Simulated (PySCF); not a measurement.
Gas-phase reaction: 2 O3 + 4 SnHCl → SnCl4 + 3 SnO2 + 2 H2

Method: PySCF energies plus ideal-gas RRHO corrections (1 bar). † marks an energy on the PBE0/def2-TZVP geometry and frequencies; other levels use their own. All species are closed-shell singlets. Sn: scalar-relativistic def2 core potential, no spin-orbit coupling. SnHCl, SnO2: computed as isolated molecules; such fragments, hydroxides, amides, oligomers or adducts are transient or little studied in the gas. Strong static correlation: O3.

```tsv
level	ΔH°(298 K), kJ
BLYP/def2-TZVP†	-694
HF/def2-TZVP†	(withheld)
PBE/def2-SVP	-491
PBE0/def2-SVP†	-462
LDA/def2-TZVP†	(withheld)
ωB97M-V/def2-TZVP†	(withheld)
```

**Question.** What belongs in the gaps?

**Answer.** 
- HF/def2-TZVP†, ΔH°(298 K), kJ: -691
- LDA/def2-TZVP†, ΔH°(298 K), kJ: -668
- ωB97M-V/def2-TZVP†, ΔH°(298 K), kJ: -709
